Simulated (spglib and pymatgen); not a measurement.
Ca2Ga7Au: one structure

Data:

```xyz
10
Lattice="4.1929 0.0000 0.0000 0.0000 4.1929 0.0000 0.0000 0.0000 11.2198" Properties=species:S:1:pos:R:3 pbc="T T T"
Ca     0.0000     0.0000    11.2030
Ca     2.0965     2.0965     5.6087
Ga     0.0000     2.0965     2.8338
Ga     2.0965     0.0000     2.8338
Ga     2.0965     0.0000     8.3932
Ga     0.0000     2.0965     8.3932
Ga     0.0000     0.0000     6.8585
Ga     0.0000     0.0000     4.3958
Ga     2.0965     2.0965     9.9458
Au     2.0965     2.0965     1.2433
```

Reduce this cell to its standard setting and name the space group.

Tetragonal, point group 4mm, Pearson symbol tP10; the primitive cell holds 10 atoms. Sites, in one of the equivalent choices of origin:

Space group P4mm (No. 99); a = b = 4.1929 Å, c = 11.2198 Å, α = β = γ = 90.00°

```
atom  site  symmetry       x       y       z
----  ----  --------  ------  ------  ------
Ca      1a       4mm  0.0000  0.0000  0.9985
Ca      1b       4mm  0.5000  0.5000  0.4999
Ga      2c      2mm.  0.0000  0.5000  0.2526
Ga      2c      2mm.  0.0000  0.5000  0.7481
Ga      1a       4mm  0.0000  0.0000  0.6113
Ga      1a       4mm  0.0000  0.0000  0.3918
Ga      1b       4mm  0.5000  0.5000  0.8864
Au      1b       4mm  0.5000  0.5000  0.1108
```

The structure is the DFT-relaxed one (GGA, GGA+U or r2SCAN) of Materials Project entry mp-1227436. By spglib and pymatgen, symprec 0.01 Å.
